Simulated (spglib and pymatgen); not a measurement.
Input:

```xyz
20
Lattice="5.9081 0.0000 0.0000 0.0000 5.9081 0.0000 0.0000 0.0000 8.3765" Properties=species:S:1:pos:R:3 pbc="T T T"
K      0.0000     2.9541     2.0783
K      0.0000     2.9541     6.2982
K      2.9541     0.0000     2.0783
K      2.9541     0.0000     6.2982
Mn     2.9541     2.9541     4.1882
Mn     0.0000     0.0000     4.1882
Mn     0.0000     0.0000     0.0000
Mn     2.9541     2.9541     0.0000
F      1.3333     1.6207     4.1882
F      4.5748     4.2874     4.1882
F      4.2874     1.3333     4.1882
F      1.6207     4.5748     4.1882
F      1.4764     4.4304     0.0000
F      4.4317     1.4777     0.0000
F      1.4777     1.4764     0.0000
F      4.4304     4.4317     0.0000
F      0.0000     0.0000     2.0940
F      0.0000     0.0000     6.2825
F      2.9541     2.9541     6.2825
F      2.9541     2.9541     2.0940
```

Problem. What is the symmetry of this crystal? Give space group, standard cell and sites.

Solution. Tetragonal, point group 4/mmm, Pearson symbol tP20; the primitive cell holds 20 atoms. Sites, in one of the equivalent choices of origin:

Space group P4/mbm (No. 127); a = 5.908 Å, b = 5.908 Å, c = 8.376 Å, α = 90.00°, β = 90.00°, γ = 90.00°

```json
[
 {"atom": "K", "site": "4f", "symmetry": "2.mm", "x": "0.0000", "y": "0.5000", "z": "0.2481"},
 {"atom": "Mn", "site": "2b", "symmetry": "4/m..", "x": "0.5000", "y": "0.5000", "z": "0.5000"},
 {"atom": "Mn", "site": "2a", "symmetry": "4/m..", "x": "0.0000", "y": "0.0000", "z": "0.0000"},
 {"atom": "F", "site": "4h", "symmetry": "m.2m", "x": "0.2257", "y": "0.2743", "z": "0.5000"},
 {"atom": "F", "site": "4g", "symmetry": "m.2m", "x": "0.2501", "y": "0.2499", "z": "0.0000"},
 {"atom": "F", "site": "4e", "symmetry": "4..", "x": "0.0000", "y": "0.0000", "z": "0.2500"}
]
```

Structure: Materials Project mp-560382, relaxed with DFT. (spglib and pymatgen; tolerance 0.01 Å.)
